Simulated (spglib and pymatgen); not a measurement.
## Ce: a form to analyse

Space group Cmcm (No. 63); a = 3.150 Å, b = 6.173 Å, c = 5.221 Å, α = β = γ = 90.00°

```json
[
 {"atom": "Ce", "site": "4c", "symmetry": "m2m", "x": "0.0000", "y": "0.0969", "z": "0.2500"}
]
```

Task: Which reflections appear in the electron diffraction pattern down [101]?

Result: one of each Friedel pair, out to 0.98 1/Å (kinematic intensities, thin crystal, no double diffraction; above 0.5 % of the strongest):

| hkl | g (1/Å) | d (Å) | I (%) |
|---|---|---|---|
| 020 | 0.324 | 3.086 | 42 |
| 1 1 -1 | 0.405 | 2.472 | 78 |
| 1 -1 -1 | 0.405 | 2.472 | 78 |
| 1 3 -1 | 0.611 | 1.636 | 100 |
| 1 -3 -1 | 0.611 | 1.636 | 100 |
| 040 | 0.648 | 1.543 | 54 |
| 2 0 -2 | 0.741 | 1.349 | 69 |
| 2 2 -2 | 0.809 | 1.236 | 6.7 |
| 2 -2 -2 | 0.809 | 1.236 | 6.7 |
| 060 | 0.972 | 1.029 | 27 |
| 2 4 -2 | 0.985 | 1.015 | 19 |
| 2 -4 -2 | 0.985 | 1.015 | 19 |

Structure: Materials Project mp-64, relaxed with DFT. Analysis: spglib and pymatgen, 0.01 Å.
